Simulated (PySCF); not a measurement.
Gas-phase reaction: 2 SnH2 + C3H8 + CH3C(CH3)2CH3 → 2 Sn(CH3)4

Computed with PySCF (xtb for GFN2) and rigid-rotor harmonic-oscillator thermochemistry at 1 bar. † marks an energy on the PBE0/def2-TZVP geometry and frequencies; other levels use their own. MP2 freezes the core. All species are closed-shell singlets. Sn: scalar-relativistic def2 core potential, no spin-orbit coupling. SnH2: computed as isolated molecules; such fragments, hydroxides, amides, oligomers or adducts are transient or little studied in the gas. MP2 isn't extrapolated to the basis-set limit; its ΔH°(298 K) is -179.1 kJ in def2-SVP and -290.9 kJ in def2-TZVPP. The harmonic model lacks anharmonicity and excited electronic states, which grow with temperature; levels with a mode under 35 cm⁻¹ are left out. Internal rotation in C3H8, CH3C(CH3)2CH3, Sn(CH3)4 is treated as a harmonic vibration of one conformer, which makes the entropy rough.

```json
[
 {"level": "GFN2-xTB", "ΔE electronic, kJ": "431", "ΔH°(298 K), kJ": "454", "ΔS°(298 K), J/K": "-194", "ΔG°(600 K), kJ": "564"},
 {"level": "M06-2X/def2-TZVP†", "ΔE electronic, kJ": "-274", "ΔH°(298 K), kJ": "-254", "ΔS°(298 K), J/K": "-211", "ΔG°(600 K), kJ": "-134"},
 {"level": "MP2/def2-TZVPP†", "ΔE electronic, kJ": "-311", "ΔH°(298 K), kJ": "-291", "ΔS°(298 K), J/K": "-211", "ΔG°(600 K), kJ": "-171"},
 {"level": "PBE/def2-SVP", "ΔE electronic, kJ": "-169", "ΔH°(298 K), kJ": "-148", "ΔS°(298 K), J/K": "-200", "ΔG°(600 K), kJ": "-35"},
 {"level": "PBE0/def2-SVP†", "ΔE electronic, kJ": "-179", "ΔH°(298 K), kJ": "-159", "ΔS°(298 K), J/K": "-211", "ΔG°(600 K), kJ": "-39"},
 {"level": "PBE0/def2-TZVP", "ΔE electronic, kJ": "-239", "ΔH°(298 K), kJ": "-219", "ΔS°(298 K), J/K": "-211", "ΔG°(600 K), kJ": "-99"},
 {"level": "LDA/def2-TZVP†", "ΔE electronic, kJ": "-253", "ΔH°(298 K), kJ": "-233", "ΔS°(298 K), J/K": "-211", "ΔG°(600 K), kJ": "-113"},
 {"level": "ωB97X-V/def2-TZVP†", "ΔE electronic, kJ": "-256", "ΔH°(298 K), kJ": "-236", "ΔS°(298 K), J/K": "-211", "ΔG°(600 K), kJ": "-116"}
]
```
ΔH° is lowest at MP2/def2-TZVPP† and highest at GFN2-xTB. No reference value is set beside these.
